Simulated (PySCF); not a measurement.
Gas-phase reaction: 2 GeH₃F = GeH₂F₂ + GeH₃ + H

Energies from PySCF (xtb for GFN2), thermal terms from the rigid-rotor harmonic-oscillator model, ideal gas at 1 bar. † marks an energy on the PBE0/def2-TZVP geometry and frequencies; other levels use their own. MP2 freezes the core. Open shells (unrestricted): GeH₃ (multiplicity 2), H (multiplicity 2); the rest are closed-shell singlets. GFN2 has no spin-polarisation term. Ge: all electrons, no relativistic terms. GeH₂F₂, GeH₃: computed as isolated molecules; such fragments, hydroxides, amides, oligomers or adducts are transient or little studied in the gas. MP2 isn't extrapolated to the basis-set limit; its ΔH°(298 K) is 308.6 kJ in def2-SVP and 325.2 kJ in def2-TZVPP. The harmonic model lacks anharmonicity and excited electronic states, which grow with temperature; levels with a mode under 35 cm⁻¹ are left out.

ΔH° and ΔS° at 298 K: GFN2-xTB 415 kJ, 119 J/K; MP2/def2-SVP† 309 kJ, 118 J/K; PBE0/def2-QZVP† 323 kJ, 118 J/K; PBE0/def2-TZVP 323 kJ, 118 J/K; ωB97X-V/def2-TZVP† 342 kJ, 118 J/K.

With the heat capacities included, give log10 K (1 bar) at 800, 1200, 1800, 2000, 2500 K from GFN2-xTB, MP2/def2-SVP†, PBE0/def2-QZVP†, PBE0/def2-TZVP, ωB97X-V/def2-TZVP†.


```csv
T (K),GFN2-xTB,MP2/def2-SVP†,PBE0/def2-QZVP†,PBE0/def2-TZVP,ωB97X-V/def2-TZVP†
800,-20.6,-13.7,-14.7,-14.7,-15.9
1200,-11.4,-6.9,-7.5,-7.5,-8.3
1800,-5.3,-2.3,-2.7,-2.7,-3.3
2000,-4.1,-1.4,-1.8,-1.8,-2.2
2500,-1.9,0.3,0.0,0.0,-0.4
```
